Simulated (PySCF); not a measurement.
Gas-phase reaction: SnHCl + 3 Cl ⇌ SnCl3 + HCl

Energies from PySCF, thermal terms from the rigid-rotor harmonic-oscillator model, ideal gas at 1 bar. † marks an energy on the PBE0/def2-TZVP geometry and frequencies; other levels use their own. Open shells (unrestricted): Cl (multiplicity 2), SnCl3 (multiplicity 2); the rest are closed-shell singlets. Spin-orbit splitting is ignored; it lowers the true energy and changes the entropy of Cl. B3LYP is the form with VWN-RPA correlation. Sn: scalar-relativistic def2 core potential, no spin-orbit coupling. SnHCl, SnCl3: computed as isolated molecules; such fragments, hydroxides, amides, oligomers or adducts are transient or little studied in the gas.

ωB97M-V/def2-TZVP† gives ΔH°(298 K) = -755 kJ.

### Question
What do HF/def2-TZVP†, B3LYP/def2-TZVP†, PBE/def2-SVP give?

### Answer
HF/def2-TZVP†: -533 kJ; B3LYP/def2-TZVP†: -704 kJ; PBE/def2-SVP: -765 kJ. For scale, ΔH°(298 K) is -755 kJ at this level, -747 kJ at ωB97X-V/def2-TZVP†, and runs from -892 to -533 kJ over the 17 levels computed.
